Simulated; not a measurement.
# Sensitivity of a calculation on TlF (P1, 4 atoms in the cell) to its settings

```
TlF
1.0
    3.34273    -2.44282     0.00000
    3.34273     2.44282     0.00000
   -1.21329     0.00000     7.21937
Tl F
2 2
Direct
  0.00649   0.47535   0.00558
  0.48499   0.99797   0.47843
  0.58628   0.44270   0.25884
  0.42224   0.58399   0.75714
```

Base run A: PBE, self-consistent single point.

Its settings: basis.ecutwfc = 420 eV; kpoints.mp_grid.grid = 5 5 3; hamiltonian.xc = pbe; hamiltonian.pseudopotentials = {kind: paw} (the program's default PAW files); scf.occupations.method = methfessel_paxton; scf.occupations.width = 0.05 eV.

The starting cell was generated: these elements placed on a structure prototype, without a prior relaxation; it need not be a known phase or ordering of this composition. Its atoms were displaced at random. Spin-orbit coupling is off. The program's pressure includes its estimate of the finite-basis (Pulay) stress.

ΔF is the free energy per atom less that of run A. A dash stands where there is no value to compare (another energy zero or no entropy term, no result, no spin, no clean gap, or a mesh too coarse for one). Total energies depend on the potentials, the functional and any Hubbard or dispersion term, so they are compared only between runs that share all of them.

Runs:
- B: kpoints.mp_grid.grid: 5 5 3 → 2 2 1
- C: scf.convergence.dr2_threshold: default (1e-07 eV) → 1e-12 eV
- D: scf.occupations.method: methfessel_paxton → cold; scf.occupations.width: 0.05 eV → 0.3 eV
- E: scf.occupations.width: 0.05 eV → 0.2 eV
- F: hamiltonian.dispersion: default → d4 [PBE-D4]
- G: scf.mixing.preconditioner: default (the program chose Resta) → kerker_dos
- H: scf.self_checks: default → high
- I: scf.mixing.algorithm: default (the program chose MSR1) → broyden; scf.mixing.beta: default → 0.7

```csv
run,ΔF (meV/atom),pressure (GPa),largest force (eV/Å),gap on the mesh (eV),k-points
A,0.00,-1.77,0.391,2.712,38
B,37.4,-1.00,0.399,2.386,4
C,0.00,-1.77,0.391,2.712,38
D,0.00,-1.77,0.391,2.712,38
E,0.00,-1.77,0.391,2.712,38
F,–,-2.87,0.395,2.712,38
G,0.00,-1.77,0.391,2.712,38
H,0.00,-1.77,0.391,2.712,38
I,0.00,-1.77,0.391,2.712,38
```

Run F against A: The pressure goes from -1.77 to -2.87 GPa, the largest force hardly changes (0.391 to 0.395 eV/Å) and the gap on the mesh stays at 2.712 eV.

Run B against A: The free energy goes up by 37.4 meV/atom, the pressure goes from -1.77 to -1.00 GPa, the largest force hardly changes (0.391 to 0.399 eV/Å) and the gap on the mesh goes from 2.712 to 2.386 eV.

Run C against A: The free energy hardly moves (within 1 meV/atom), the pressure stays at -1.77 GPa, the largest force stays at 0.391 eV/Å and the gap on the mesh stays at 2.712 eV.

Keys are those of the program.
